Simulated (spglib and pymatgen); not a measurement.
KSn$_{2}$(PO$_{4}$)$_{3}$: one structure

Space group R-3, hexagonal axes (No. 148); a = b = 8.4829 Å, c = 23.9450 Å, α = β = 90.00°, γ = 120.00°

```
atom  site  symmetry       x       y       z
----  ----  --------  ------  ------  ------
K       3b       -3.  0.0000  0.0000  0.5000
K       3a       -3.  0.0000  0.0000  0.0000
Sn      6c        3.  0.0000  0.0000  0.1538
Sn      6c        3.  0.0000  0.0000  0.3520
P      18f         1  0.3769  0.0442  0.0837
O      18f         1  0.2170  0.0737  0.1001
O      18f         1  0.1468  0.2294  0.2022
O      18f         1  0.4531  0.1470  0.0284
O      18f         1  0.2011  0.0290  0.4072
```

Primitive lattice vectors (Å):
```
 4.2415   2.4488   7.9817
-4.2415   2.4488   7.9817
 0.0000  -4.8976   7.9817
```

Q: Give the reciprocal lattice vectors (with 2π) and the volume of the Brillouin zone.

A: rows in 1/Å:
```
 0.7407   0.4276   0.2624
-0.7407   0.4276   0.2624
 0.0000  -0.8553   0.2624
```

Zone volume 0.4987 Å⁻³.

Q: Reduce the Γ-centred 6×6×6 Monkhorst–Pack mesh by symmetry and time reversal: how many points are left?

A: 40 of 216.

Q: Give a standard band path and its points in this reciprocal basis.

A: One answer among several that fit: the path of Hinuma et al. (seekpath, lattice type hR1): Γ–T, T–H_2, H_0–L, L–Γ, Γ–S_0, S_2–F, F–Γ.

```csv
point,k1,k2,k3
Γ,0.0000,0.0000,0.0000
T,0.5000,0.5000,0.5000
H_2,0.7706,0.2294,0.5000
H_0,0.5000,-0.2294,0.2294
L,0.5000,0.0000,0.0000
S_0,0.3647,-0.3647,0.0000
S_2,0.6353,0.0000,0.3647
F,0.5000,0.0000,0.5000
```

Structure: Materials Project mp-1180718, relaxed with DFT. By spglib and pymatgen, symprec 0.01 Å.
